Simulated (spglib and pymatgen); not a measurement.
## HoNi4Au structure problem

A powder of HoNi4Au is cubic.

Simulated powder pattern, Ag Kα, λ = 0.560885 Å (kinematic, ideal powder, no thermal factors, no anomalous dispersion; the 18 strongest lines at most, above 1 %, up to 2θ = 30°):

| 2θ (°) | I/Imax (%) |
|---|---|
| 8.09 | 17 |
| 13.23 | 67 |
| 15.53 | 100 |
| 16.22 | 13 |
| 18.75 | 1.2 |
| 20.45 | 5.7 |
| 23.02 | 29 |
| 24.44 | 35 |
| 26.64 | 25 |
| 27.89 | 5.1 |
| 29.85 | 13 |

Q: What lattice and cell parameters give these lines?

A: With 1/d² = (h² + k² + l²)/a², the values of sin²θ stand in the ratios 3 : 8 : 11 : 12 : 16 : 19 : 24 : 27 : 32 : 35 : 40. Centring F, a = b = c = 6.886 Å, α = β = γ = 90.00°. Lines: 8.09° (111), 13.23° (220), 15.53° (311), 16.22° (222), 18.75° (400), 20.45° (331), 23.02° (422), 24.44° (511)+(333), 26.64° (440), 27.89° (531), 29.85° (620). The structure behind the pattern has space group F-43m (No. 216); the lines alone need not fix it.

Coordinates from mp-1077340 of the Materials Project (computed, not measured). (spglib and pymatgen; tolerance 0.01 Å.)
